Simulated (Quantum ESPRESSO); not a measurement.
# Voltage at the next charge: 2H-TaOSe, 1 layer against an electrode

How the rows were computed: Quantum ESPRESSO 7.5, PBE, GBRV ultrasoft; ESM with bc3, a metal electrode 7.18 Å above the top atoms; cell area 8.952 Å²; ions fixed. V is the potential energy of an electron at the electrode over the slab's Fermi level, divided by e, so that it equals the work function at zero charge; positive charge removes electrons.

```tsv
charge (e a cell)	V (V)
0	5.481
0.0137	7.311
0.0274	9.150
```

**Question.** What is V at a charge of 0.0548 e, and what capacitance do the rows imply?

By hand: The last two rows give dV/dq = (9.150 − 7.311)/(0.0274 − 0.0137) = 134.2 V/e, so C = 1602/(8.952 × 134.2) = 1.33 µF/cm², an effective gap of 8.854/1.33 = 6.64 Å. At constant C, V = 9.150 + 134.2 × 0.0274 = 12.83 V.

**The withheld run.** V = 12.837 V; the estimate misses by −0.01 V, 0.2 % of the step. Over the three intervals C goes 1.34, 1.33 and 1.33 µF/cm².

**Limits.** Vacuum fills the gap; a dielectric or electrolyte would change C. The slab is thin.

Measured cost of this study's runs, whether or not they are used above (Quantum ESPRESSO's pw.x, SCF, PBE, TaSeO, 3 atoms, k-mesh 30×30×1, cutoff 40 Ry): 4 runs, 94 s to 2 min each, on 4 MPI ranks of Arm Neoverse V1, shared host.

[Logs are printed without paths, hosts, clocks, repeated set-up lines and the standing remarks that a program may print on its own settings, such as how far it seeks lower states.]
